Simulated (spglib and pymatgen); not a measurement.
KCr5Te8: a form to analyse

```
CELL_PARAMETERS angstrom
     10.24347    -2.01641     0.00000
     10.24347     2.01641     0.00000
     -2.42528     0.00000     9.30468
ATOMIC_POSITIONS crystal
  K  0.50000 0.50000 0.50000
  Cr 0.00000 0.00000 0.00000
  Cr 0.65916 0.65916 0.98654
  Cr 0.34084 0.34084 0.01346
  Cr 0.70426 0.70426 0.33136
  Cr 0.29574 0.29574 0.66864
  Te 0.42748 0.42748 0.83720
  Te 0.57252 0.57252 0.16280
  Te 0.91188 0.91188 0.17002
  Te 0.08812 0.08812 0.82998
  Te 0.82960 0.82960 0.50912
  Te 0.17040 0.17040 0.49088
  Te 0.76026 0.76026 0.84201
  Te 0.23974 0.23974 0.15799
```

Question: Compute the reciprocal basis b1, b2, b3 (a_i·b_j = 2π δ_ij).

Answer: rows in 1/Å:
```
 0.3067  -1.5580   0.0799
 0.3067   1.5580   0.0799
 0.0000   0.0000   0.6753
```

Zone volume 0.6453 Å⁻³.

Question: Reduce the Γ-centred 8×8×4 Monkhorst–Pack mesh by symmetry and time reversal: how many points are left?

Answer: 78 of 256.

Coordinates from mp-1103869 of the Materials Project (computed, not measured). Analysis: spglib and pymatgen, 0.01 Å.
